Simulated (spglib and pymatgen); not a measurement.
# Ba5Dy8Zn4O21: a form to analyse

Ba5Dy8Zn4O21: tetragonal, a = 13.9034 Å, b = 13.9034 Å, c = 5.7581 Å, α = 90.00°, β = 90.00°, γ = 90.00°.

Question: Give the spacings of the planes (102) and (1 2 -1) and the angle between them.

Answer: d(102) = 2.819 Å, d(1 2 -1) = 4.225 Å, angle between normals 131.1°; both lie in the zone [-4 3 2].

Question: Give the spacings of the planes (3 -1 0) and (312) and the angle between them.

Answer: d(3 -1 0) = 4.397 Å, d(312) = 2.409 Å, angle between normals 64.0°; both lie in the zone [-1 -3 3].

Question: Give the spacings of the planes (-1 2 3) and (221) and the angle between them.

Answer: d(-1 2 3) = 1.834 Å, d(221) = 3.739 Å, angle between normals 46.3°; both lie in the zone [-4 7 -6].

Coordinates from mp-18296 of the Materials Project (computed, not measured). (spglib and pymatgen; tolerance 0.01 Å.)
